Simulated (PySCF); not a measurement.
Gas-phase reaction: 4 InF + CCl₄ = 4 InCl + F + CF₃

Computed with PySCF (xtb for GFN2) and rigid-rotor harmonic-oscillator thermochemistry at 1 bar. † marks an energy on the PBE0/def2-TZVP geometry and frequencies; other levels use their own. Open shells (unrestricted): F (multiplicity 2, electronic degeneracy 6), CF₃ (multiplicity 2); the rest are closed-shell singlets. GFN2 has no spin-polarisation term. Spin-orbit splitting is ignored; it lowers the true energy and changes the entropy of F. B3LYP is the form with VWN-RPA correlation. In: scalar-relativistic def2 core potential, no spin-orbit coupling. The harmonic model lacks anharmonicity and excited electronic states, which grow with temperature; levels with a mode under 35 cm⁻¹ are left out.

| level | ΔE electronic, kJ | ΔH°(298 K), kJ | ΔS°(298 K), J/K | ΔG°(2000 K), kJ |
|---|---|---|---|---|
| B3LYP/def2-TZVP† | 200 | 205 | 164 | -106 |
| BLYP/def2-TZVP† | 246 | 250 | 164 | -61 |
| GFN2-xTB | 563 | 570 | 150 | 292 |
| M06-2X/def2-TZVP† | 205 | 209 | 164 | -102 |
| PBE0/def2-QZVP† | 201 | 206 | 164 | -105 |
ΔH° is lowest at B3LYP/def2-TZVP† and highest at GFN2-xTB. No reference value is set beside these.
